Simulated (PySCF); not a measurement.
Gas-phase reaction: 2 WF4NH + 2 F2 ⇌ 2 WF6 + H2 + 2 N

Computed with PySCF and rigid-rotor harmonic-oscillator thermochemistry at 1 bar. † marks an energy on the PBE0/def2-TZVP geometry and frequencies. CCSD(T) freezes the core. Open shells (unrestricted): N (multiplicity 4); the rest are closed-shell singlets. W: scalar-relativistic def2 core potential, no spin-orbit coupling. WF4NH: computed as isolated molecules; such fragments, hydroxides, amides, oligomers or adducts are transient or little studied in the gas. CCSD(T) isn't extrapolated to the basis-set limit. Warning, large T1 diagnostic: WF6 (CCSD(T)/def2-SVP†).

PBE0/def2-QZVP† gives ΔH°(298 K) = -270 kJ.

### Question
What do ωB97X-V/def2-TZVP†, CCSD(T)/def2-SVP†, r2SCAN/def2-TZVP† give?

### Answer
ωB97X-V/def2-TZVP†: -280 kJ; CCSD(T)/def2-SVP†: -335 kJ; r2SCAN/def2-TZVP†: -345 kJ. For scale, ΔH°(298 K) is -270 kJ at this level, -281 kJ at ωB97M-V/def2-TZVP†, and runs from -841 to 5 kJ over the 17 levels computed.
